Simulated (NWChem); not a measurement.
# C2H4BFO2; SMILES C(B(C=O)F)O

```xyz
10

O     -0.7862    -2.2216    -0.0016
C      0.3041    -1.6709     0.0011
B      0.4301    -0.0650     0.0005
F      1.6508     0.4493    -0.0007
C     -0.8591     0.8248     0.0013
O     -0.5392     2.2074    -0.0010
H      1.2339    -2.2905     0.0042
H     -1.4685     0.5278     0.8763
H     -1.4712     0.5255    -0.8710
H     -1.3678     2.7093    -0.0001
```
Atoms are numbered in this order, from 1.

Results from NWChem. Medium grid unless said otherwise, to which SCAN and Minnesota functionals are sensitive. Geometry: optimised at B3LYP/6-31G* (spherical d). B3LYP is NWChem's, with the RPA form of VWN correlation.

Problem. Order these by “dipole (D)”, lowest first: B3LYP/def2-TZVP; PBE/def2-TZVP; LDA (Slater exchange, VWN5)/def2-TZVP.

Solution. B3LYP/def2-TZVP (1.08), PBE/def2-TZVP (1.21), LDA (Slater exchange, VWN5)/def2-TZVP (1.28)
